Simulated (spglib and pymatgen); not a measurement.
# NaTl$_{3}$F$_{6}$ structure problem

A powder of NaTl$_{3}$F$_{6}$ is cubic.

Simulated powder pattern, Cu Kα, λ = 1.54184 Å (kinematic, ideal powder, no thermal factors, no anomalous dispersion; the 18 strongest lines at most, above 1 %, up to 2θ = 90°):

```csv
2θ (°),I/Imax (%)
17.56,20
20.30,5.9
28.86,100
33.98,12
35.54,9.8
41.27,31
45.17,5.4
46.41,3.3
51.15,43
54.50,4.4
59.79,20
62.84,4.4
67.73,19
71.53,3.3
75.24,6.8
82.50,23
85.19,3.0
89.64,3.4
```

### Question
What lattice and cell parameters give these lines?

### Answer
With 1/d² = (h² + k² + l²)/a², the values of sin²θ stand in the ratios 3 : 4 : 8 : 11 : 12 : 16 : 19 : 20 : 24 : 27 : 32 : 35 : 40 : 44 : 48 : 56 : 59 : 64. Centring F, a = b = c = 8.749 Å, α = β = γ = 90.00°. Lines: 17.56° (111), 20.30° (200), 28.86° (220), 33.98° (311), 35.54° (222), 41.27° (400), 45.17° (331), 46.41° (420), 51.15° (422), 54.50° (511)+(333), 59.79° (440), 62.84° (531), 67.73° (620), 71.53° (622), 75.24° (444), 82.50° (642), 85.19° (731)+(553), 89.64° (800). The structure behind the pattern has space group Fm-3m (No. 225); the lines alone need not fix it.

The structure is the DFT-relaxed one (GGA, GGA+U or r2SCAN) of Materials Project entry mp-1206562. (spglib and pymatgen; tolerance 0.01 Å.)
